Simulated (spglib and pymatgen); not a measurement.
Simulated powder pattern, Co Kα, λ = 1.79026 Å (kinematic, ideal powder, no thermal factors, no anomalous dispersion; the 14 strongest lines at most, above 1 %, up to 2θ = 90°):

| 2θ (°) | I/Imax (%) |
|---|---|
| 24.40 | 36 |
| 26.02 | 27 |
| 27.44 | 68 |
| 28.06 | 44 |
| 30.44 | 100 |
| 33.42 | 40 |
| 36.03 | 36 |
| 44.28 | 35 |
| 44.93 | 33 |
| 45.15 | 25 |
| 46.27 | 35 |
| 51.21 | 15 |
| 58.35 | 16 |
| 64.20 | 16 |

### Question
Pick the candidate that matches the pattern.
A. Mn(IO3)2, P2₁ (No. 4), a = 5.6094 Å, b = 5.0306 Å, c = 9.6677 Å, α = γ = 90.00°, β = 90.26°
B. CsMnO4, Pnma (No. 62), a = 9.9547 Å, b = 5.7891 Å, c = 7.9535 Å, α = β = γ = 90.00°
C. ScMnO3, P2₁/c (No. 14), a = 5.1167 Å, b = 5.4225 Å, c = 9.0992 Å, α = γ = 90.00°, β = 119.96°
D. Rb2Mn3O4, C2/c (No. 15), a = 15.5640 Å, b = 6.6529 Å, c = 5.9790 Å, α = γ = 90.00°, β = 101.93°

### Answer
B, CsMnO4, Pnma (No. 62), a = 9.9547 Å, b = 5.7891 Å, c = 7.9535 Å, α = β = γ = 90.00°

Other candidates: Mn(IO3)2, DFT-relaxed, Materials Project mp-554980; Rb2Mn3O4, DFT-relaxed, Materials Project mp-1188117; ScMnO3, DFT-relaxed, Materials Project mp-1105811.

Structure: Materials Project mp-18994, relaxed with DFT. (spglib and pymatgen; tolerance 0.01 Å.)
